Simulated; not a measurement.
HCl5Si2, charge -1, doublet, geometry from GFN2-xTB (a state made from the parent by changing its charge; the spin is typed, not shown lowest) (a gas-phase anion, which may not be bound at this level). Base run: the program with B3LYP/STO-3G.

Geometry (Å):
```xyz
8

Cl     2.0037    -1.9828     0.4023
Si     1.4585    -0.2380    -0.6029
Cl     2.5226     1.2664     0.3750
Si    -0.7157     0.1155     0.1376
Cl    -2.3639     0.3913     1.6325
Cl    -1.1992     1.8468    -0.9760
Cl    -1.7173    -1.3971    -0.9487
H      2.4207    -0.4012    -1.7325
```
Charge -1, spin multiplicity 2.
Orbitals are unrestricted.
All else is at the program's defaults.
Base energy -2849.00457 Eh.

Variants of this job, named by their change:

```
change                                                           ΔE vs base (mEh)
---------------------------------------------------------------  ----------------
base                                                                        0.000
point_charge = charge:1.0 position_ang:2.162, -4.9778, -3.6189            -75.502
final_grid = 10, 20, 41                                                     0.003
fitting.mean_field = def2-universal-JKFIT                                  -4.763
final_grid = 6, 12, 29                                                     -0.016
fitting.mean_field = cc-pVTZ-JKFIT                                         -0.896
point_charge = charge:-1.0 position_ang:-0.8153, 0.2387, 5.9512            85.197
nuclear_model = gaussian                                                    1.630
lower_state_search = off                                                    0.000
lower_state_search = full                                                   0.000
accuracy = high                                                             0.000
```

A gas-phase anion may not be bound at this level; its values then depend on the basis.
